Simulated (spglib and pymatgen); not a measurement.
```
CELL_PARAMETERS angstrom
      6.88682    -5.68127     0.00000
      6.88682     5.68127     0.00000
     -6.31418     0.00000     7.45373
ATOMIC_POSITIONS crystal
  Zr 0.81322 0.18678 0.00000
  Zr 0.18678 0.81322 0.00000
  Te 0.33249 0.66751 0.50000
  Te 0.66751 0.33249 0.50000
  Te 0.43489 0.43489 0.62585
  Te 0.56511 0.56511 0.37415
  Br 0.50354 0.84278 0.09019
  Br 0.49646 0.15722 0.90981
  Br 0.15722 0.49646 0.90981
  Br 0.84278 0.50354 0.09019
  Br 0.07877 0.74047 0.66686
  Br 0.92123 0.25953 0.33314
  Br 0.25953 0.92123 0.33314
  Br 0.74047 0.07877 0.66686
  Br 0.15807 0.15807 0.07774
  Br 0.84193 0.84193 0.92226
```

**Question.** Reduce this cell to its standard setting and name the space group.

**Answer.** Monoclinic, point group 2/m, Pearson symbol mS32; the primitive cell holds 16 atoms. Sites, in one of the equivalent choices of origin:

Space group C2/m (No. 12); a = 13.774 Å, b = 11.363 Å, c = 9.769 Å, α = 90.00°, β = 130.27°, γ = 90.00°

```
atom  site  symmetry       x       y       z
----  ----  --------  ------  ------  ------
Zr      4g         2  0.0000  0.1868  0.0000
Te      4h         2  0.5000  0.1675  0.5000
Te      4i         m  0.0651  0.5000  0.3742
Br      8j         1  0.1732  0.3304  0.0902
Br      8j         1  0.0904  0.1692  0.3331
Br      4i         m  0.1581  0.0000  0.0777
```

Structure: Materials Project mp-28671, relaxed with DFT. (spglib and pymatgen; tolerance 0.01 Å.)
